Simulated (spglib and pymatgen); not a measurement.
Space group P4/mnc (No. 128); a = b = 7.2200 Å, c = 6.7541 Å, α = β = γ = 90.00°

```tsv
atom	site	symmetry	x	y	z
Lu	8h	m..	0.1849	0.3201	0.0000
Ni	2a	4/m..	0.0000	0.0000	0.0000
B	2b	4/m..	0.0000	0.0000	0.5000
B	8g	..2	0.4092	0.0908	0.2500
B	16i	1	0.1715	0.0396	0.2566
```

Q: List all atoms of the conventional cell.

A: 36 atoms, in fractional coordinates:

```json
[
 {"atom": "Lu", "x": "0.1799", "y": "0.3151", "z": "0.5000"},
 {"atom": "Lu", "x": "0.1849", "y": "0.3201", "z": "0.0000"},
 {"atom": "Lu", "x": "0.3151", "y": "0.8201", "z": "0.5000"},
 {"atom": "Lu", "x": "0.3201", "y": "0.8151", "z": "0.0000"},
 {"atom": "Lu", "x": "0.6799", "y": "0.1849", "z": "0.0000"},
 {"atom": "Lu", "x": "0.6849", "y": "0.1799", "z": "0.5000"},
 {"atom": "Lu", "x": "0.8151", "y": "0.6799", "z": "0.0000"},
 {"atom": "Lu", "x": "0.8201", "y": "0.6849", "z": "0.5000"},
 {"atom": "Ni", "x": "0.0000", "y": "0.0000", "z": "0.0000"},
 {"atom": "Ni", "x": "0.5000", "y": "0.5000", "z": "0.5000"},
 {"atom": "B", "x": "0.0000", "y": "0.0000", "z": "0.5000"},
 {"atom": "B", "x": "0.5000", "y": "0.5000", "z": "0.0000"},
 {"atom": "B", "x": "0.0908", "y": "0.5908", "z": "0.2500"},
 {"atom": "B", "x": "0.0908", "y": "0.5908", "z": "0.7500"},
 {"atom": "B", "x": "0.4092", "y": "0.0908", "z": "0.2500"},
 {"atom": "B", "x": "0.4092", "y": "0.0908", "z": "0.7500"},
 {"atom": "B", "x": "0.5908", "y": "0.9092", "z": "0.2500"},
 {"atom": "B", "x": "0.5908", "y": "0.9092", "z": "0.7500"},
 {"atom": "B", "x": "0.9092", "y": "0.4092", "z": "0.2500"},
 {"atom": "B", "x": "0.9092", "y": "0.4092", "z": "0.7500"},
 {"atom": "B", "x": "0.0396", "y": "0.8285", "z": "0.2566"},
 {"atom": "B", "x": "0.0396", "y": "0.8285", "z": "0.7434"},
 {"atom": "B", "x": "0.1715", "y": "0.0396", "z": "0.2566"},
 {"atom": "B", "x": "0.1715", "y": "0.0396", "z": "0.7434"},
 {"atom": "B", "x": "0.3285", "y": "0.5396", "z": "0.2434"},
 {"atom": "B", "x": "0.3285", "y": "0.5396", "z": "0.7566"},
 {"atom": "B", "x": "0.4604", "y": "0.3285", "z": "0.2434"},
 {"atom": "B", "x": "0.4604", "y": "0.3285", "z": "0.7566"},
 {"atom": "B", "x": "0.5396", "y": "0.6715", "z": "0.2434"},
 {"atom": "B", "x": "0.5396", "y": "0.6715", "z": "0.7566"},
 {"atom": "B", "x": "0.6715", "y": "0.4604", "z": "0.2434"},
 {"atom": "B", "x": "0.6715", "y": "0.4604", "z": "0.7566"},
 {"atom": "B", "x": "0.8285", "y": "0.9604", "z": "0.2566"},
 {"atom": "B", "x": "0.8285", "y": "0.9604", "z": "0.7434"},
 {"atom": "B", "x": "0.9604", "y": "0.1715", "z": "0.2566"},
 {"atom": "B", "x": "0.9604", "y": "0.1715", "z": "0.7434"}
]
```

The structure is the DFT-relaxed one (GGA, GGA+U or r2SCAN) of Materials Project entry mp-1200891. (spglib and pymatgen; tolerance 0.01 Å.)
